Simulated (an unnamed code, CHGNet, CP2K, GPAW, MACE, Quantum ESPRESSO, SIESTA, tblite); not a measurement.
# Which run comes nearest? BaH9IO5 (P-1) (64 atoms)

The cell holds 64 atoms: 4 Ba, 36 H, 4 I and 20 O. Cell: a = 12.562 Å, b = 8.061 Å, c = 8.118 Å, α = 90.5°, β = 106.9°, γ = 91.0°. It derives from BaH9IO5 (P-1), repeated 2×1×1. BaH9IO5, space group P-1, structure from the Crystallography Open Database, 2 x 1 x 1 conventional cells; every coordinate displaced by a Gaussian of 0.03 Å; bonds to H set to neutron lengths (C-H 1.089, N-H 1.015, O-H 0.983, B-H 1.19 Å) where the listed ones are shorter. Then every atom was moved at random, 0.02 Å r.m.s. a Cartesian component (hydrogen 0.6 of that).

Geometry: as in the input.

The reference, a calculation:

| Item | Value |
| --- | --- |
| method | Kohn-Sham DFT, PBE, PAW, plane waves (unnamed code); cutoff 420 eV, Γ point, fermi-dirac smearing of 0.05 eV; PAW set soft_2 |
| r.m.s. force component | 1.304 eV/Å |
| longest force | 5.472 eV/Å |
| pressure | 2.576 GPa |
| gap (highest filled to lowest empty level) | 3.554 eV |
| SCF cycles | 9 |
| time | 3.5 s on 8 threads of Arm Neoverse V2, shared host |
| CPU time | 20 s |

**Question.** The same geometry is run in other programs. How far does each lie from the reference?
- CP2K PBE, SZV-MOLOPT-SR, 600/50 Ry, TRS4 filter 1e-03, SCF 1e-04 (CP2K 2026.2; 1 thread)
- SIESTA PBE, SZ, shift 0.01 Ry, mesh 500 Ry (SIESTA 5.4.2; 1 thread)
- SIESTA PBE, TZP, shift 0.01 Ry, mesh 500 Ry (SIESTA 5.4.2; 2 MPI ranks)
- QE PBE, sssp-1.3.0-efficiency, 60/480 Ry (Quantum ESPRESSO 7.5; 2 MPI ranks)
- CHGNet 0.3.0 potential (CHGNet 0.3.0; 1 thread)
- CP2K PBE, DZVP-UZH, 840/50 Ry, OT DIIS (CP2K 2026.2; 4 MPI ranks)
- GPAW RPBE, LCAO dzp, h 0.18 Å (GPAW 26.7.0; 1 thread)
- GPAW PBE, LCAO dzp, h 0.18 Å (GPAW 26.7.0; 1 thread)
- CP2K revPBE, PBE potentials, DZVP-UZH, 600/50 Ry, OT DIIS (CP2K 2026.2; 4 MPI ranks)
- CP2K PBE, DZVP-UZH, 600/50 Ry, diagonalisation (CP2K 2026.2; 4 MPI ranks)

Differences are against the plane-wave reference, forces as r.m.s. over components; share is that over the reference's r.m.s. force, slope the least-squares factor from reference forces to these. Total energies of different programs have different zeros and aren't compared.

| run | Δ force, r.m.s. (meV/Å) | share (%) | slope | Δ pressure (GPa) | Δ gap (eV) | cores | CPU time | memory (GiB) |
| --- | --- | --- | --- | --- | --- | --- | --- | --- |
| reference | - | - | - | - | - | 8 | 20 s | 0.91 |
| CP2K PBE, SZV-MOLOPT-SR, 600/50 Ry, TRS4 filter 1e-03, SCF 1e-04 (coarse) | 1858 | 142 | 1.767 | 9.27 | - | 1 | - | - |
| SIESTA PBE, SZ, shift 0.01 Ry, mesh 500 Ry (coarse) | 2865 | 220 | 1.991 | 6.40 | -0.0639 | 1 | - | - |
| SIESTA PBE, TZP, shift 0.01 Ry, mesh 500 Ry | 251 | 19.3 | 1.084 | -0.225 | 0.0975 | 2 | - | - |
| QE PBE, sssp-1.3.0-efficiency, 60/480 Ry | 31.1 | 2.38 | 1.018 | 0.0078 | -0.006 | 2 | - | - |
| CHGNet 0.3.0 potential | 85.1 | 6.53 | 1.021 | -0.107 | - | 1 | - | - |
| CP2K PBE, DZVP-UZH, 840/50 Ry, OT DIIS | 199 | 15.2 | 1.100 | 1.17 | -0.0562 | 4 | - | - |
| GPAW RPBE, LCAO dzp, h 0.18 Å | 389 | 29.8 | 1.161 | - | 0.245 | 1 | - | - |
| GPAW PBE, LCAO dzp, h 0.18 Å | 445 | 34.2 | 1.178 | - | 0.0332 | 1 | - | - |
| CP2K revPBE, PBE potentials, DZVP-UZH, 600/50 Ry, OT DIIS | 129 | 9.91 | 1.073 | 2.25 | 0.158 | 4 | - | - |
| CP2K PBE, DZVP-UZH, 600/50 Ry, diagonalisation | 200 | 15.4 | 1.099 | 1.17 | -0.0563 | 4 | - | - |

Rows marked coarse were listed beforehand as settings not expected to be converged; some can still land near the reference.

CPU time is summed over cores on a shared host, where runs went side by side, so it is rough.

PBE on plane waves or a grid with other potentials, cutoffs or grids, coarse settings apart, differs from the reference by 2.4 % (QE PBE, sssp-1.3.0-efficiency, 60/480 Ry) of the r.m.s. force; this holds the reference's own error, so differences of a few per cent don't tell which side is nearer the exact PBE result (QE's 60 Ry are 816 eV, against the reference's 420 eV). The PBE runs in local orbitals, coarse settings apart, differ by 15 % (CP2K PBE, DZVP-UZH, 840/50 Ry, OT DIIS) to 34 % (GPAW PBE, LCAO dzp, h 0.18 Å); basis, grid and potentials can all enter. Machine-learned potentials differ by 6.5 % (CHGNet 0.3.0 potential); they were trained on other programs' data. Rows with another functional or a dispersion term differ by 9.9 % (CP2K revPBE, PBE potentials, DZVP-UZH, 600/50 Ry, OT DIIS) to 30 % (GPAW RPBE, LCAO dzp, h 0.18 Å), which mixes the change of model with differences of basis and potentials, some of them made for another functional. Machine-learned potentials mimic data converged in k, so the reference's own k-point error enters their differences. The electronic-structure runs sample only Γ, in a cell whose shortest periodic width is 8 Å.

[Hosts, paths, dates, database ids (printed as entryN), source tags and the programs' standing remarks are cut or masked in the printed files.]
